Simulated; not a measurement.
## Competing hops of O vacancy in corundum, charge state +1

Consider O vacancy in corundum, charge state +1. Calculation: PBE, PAW (plane waves to 420 eV).

Settings: 120 host sites, the relaxed PBE lattice, the Γ point alone, smearing 0.01 eV, spin-polarised, no image-charge correction. Energies are static. The charge state is imposed; whether it is stable for some Fermi level was not computed. The spin state grew from a typed start, and others were not tried. Forms of the defect that were not tried may lie lower.

Barriers: single points on a 2×2×2 k-point mesh shifted by half a step along c at the bands' geometries (they differ from the bands' own by up to 0.15 eV, and are uncertain by about as much).

```
Route                                      Start site over the lowest site run (eV)  Hop (Å)  Forward barrier (eV)  Backward barrier (eV)                           Neighbours at the start              Neighbours at the saddle  Saddle order  Forward, on the band's own sampling (eV)
-----------------------------------------  ----------------------------------------  -------  --------------------  ---------------------  ------------------------------------------------  ------------------------------------  ------------  ----------------------------------------
a nearby O atom hops onto the vacant site                                      0.00     2.67                  2.96                   2.96            2 Al at 1.88, Al at 1.95, Al at 2.02 Å  Al at 1.78, Al at 2.13, Al at 2.18 Å  inconclusive                                      2.88
a nearby O atom hops onto the vacant site                                      0.00     2.59                  3.20                   3.20  Al at 1.86, Al at 1.91, Al at 1.97, Al at 2.03 Å                        2 Al at 1.67 Å   first order                                      3.10
a nearby O atom hops onto the vacant site                                      0.00     2.89                  3.84                   3.84  Al at 1.86, Al at 1.87, Al at 2.00, Al at 2.02 Å              Al at 1.70, Al at 1.97 Å   first order                                      3.69
```

Paths come from climbing-image nudged elastic band runs.   A further band (a nearby O atom hops onto the vacant site, 2.42 Å) gave 2.08 eV forward on its own sampling, 2.08 eV above the lowest site run, but the program raised a doubt about its electronic state, so it is not taken as a result.
